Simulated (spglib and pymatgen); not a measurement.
```cif
data_Cu2Ga6Y2
_chemical_formula_sum 'Y2 Ga6 Cu2'
_space_group_name_H-M_alt 'I-4m2'
_space_group_IT_number 119
_space_group_name_Hall 'I -4 -2'
_cell_length_a 4.05039
_cell_length_b 4.05039
_cell_length_c 10.66011
_cell_angle_alpha 90.000
_cell_angle_beta 90.000
_cell_angle_gamma 90.000
loop_
_atom_site_label
_atom_site_type_symbol
_atom_site_symmetry_multiplicity
_atom_site_Wyckoff_symbol
_atom_site_fract_x
_atom_site_fract_y
_atom_site_fract_z
_atom_site_occupancy
Y1 Y 2 a 0.00000 0.00000 0.00000 1
Ga1 Ga 4 e 0.00000 0.00000 0.38637 1
Ga2 Ga 2 c 0.00000 0.50000 0.25000 1
Cu1 Cu 2 d 0.50000 0.00000 0.25000 1
```

Question: Describe the stacking of atomic layers parallel to (100) and the surface mesh of an ideal cut.

Answer: Surface mesh 4.050 Å × 10.660 Å, angle 90.0°, area 43.18 Å². The stacking repeats (up to a lateral shift) every 2.025 Å. Layers (atoms within 0.1 Å grouped), per mesh:

| layer | height (Å) | atoms | gap to next (Å) |
|---|---|---|---|
| 1 | 0.00 | Cu Ga3 Y | 2.03 |

Coordinates from mp-1215945 of the Materials Project (computed, not measured). By spglib and pymatgen, symprec 0.01 Å.
